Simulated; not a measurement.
BeF, charge +1, singlet, geometry from GFN2-xTB (such geometries of metal compounds can be far from the true shape); the program with B3LYP5/aug-cc-pVDZ.

The input:
Input for the program:
```yaml
crystal:
  periodic: [false, false, false]
  atoms:
    - {symbol: Be, position_ang: [-0.00000000, -0.00000000, -0.90939851]}
    - {symbol: F, position_ang: [0.00000000, 0.00000000, 0.40417712]}
basis:
  gaussian:
    orbitals: aug-cc-pVDZ
hamiltonian:
  xc: b3lyp5
total_charge: 1
```

Problem. What does the program print? Leave out banner, timings and long lists.

Solution. 
```
Functional definition: B3LYP5
355 factors; their error is unknown
mean field evaluation 1: about -3091.0672 eV, gradient 1.1e2 eV
mean field evaluation 2: about -2879.8190 eV, gradient 2.6e2 eV
mean field evaluation 4: about -3108.5741 eV, gradient 3.5e0 eV
mean field evaluation 8: about -3108.6001 eV, gradient 1.4e-1 eV
mean field -3108.60016749 eV, -114.2389490705 hartree, gradient 5.8e-6 eV, S^2 0.000000; 0 other end points of the search recorded, 0 dependent functions left out
reference -3108.60040232 eV, -114.2389577002 hartree; 6, 6 occupied and 40, 40 virtual orbitals, 355 factors
Total energy: -3108.60040232 eV, -114.2389577002 hartree
```
